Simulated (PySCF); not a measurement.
Ligand exchange on a metal centre used in film growth or etching (Mo F-CH3). Isolated molecules, 0 K electronic values unless said otherwise. One relaxed conformer stands for each flexible species; it need not be the lowest.

Calculation: B3LYP-D3(BJ)/def2-TZVP // BP86-D3(BJ)/def2-SVP (PySCF). B3LYP has the VWN-RPA correlation part, as in Gaussian. 

```csv
species,HOMO–LUMO gap (eV),charge on the central atom (Mulliken) (e),coordination number
0 of 6 F replaced by CH3 ([Mo(F)6]),6.27,2.10,6
1 of 6 F replaced by CH3 ([Mo(F)5(CH3)]),4.27,[?],6
2 of 6 F replaced by CH3 ([Mo(F)4(CH3)2]),4.13,[?],6
3 of 6 F replaced by CH3,4.62,1.43,6
4 of 6 F replaced by CH3,4.65,1.25,[?]
5 of 6 F replaced by CH3,4.48,1.14,6
6 of 6 F replaced by CH3 ([Mo(CH3)6]),4.43,[?],[?]
```

What belongs in the gaps?


- 1 of 6 F replaced by CH3 ([Mo(F)5(CH3)]), charge on the central atom (Mulliken) (e): 1.76
- 2 of 6 F replaced by CH3 ([Mo(F)4(CH3)2]), charge on the central atom (Mulliken) (e): 1.56
- 4 of 6 F replaced by CH3, coordination number: 6
- 6 of 6 F replaced by CH3 ([Mo(CH3)6]), charge on the central atom (Mulliken) (e): 1.05
- 6 of 6 F replaced by CH3 ([Mo(CH3)6]), coordination number: 6
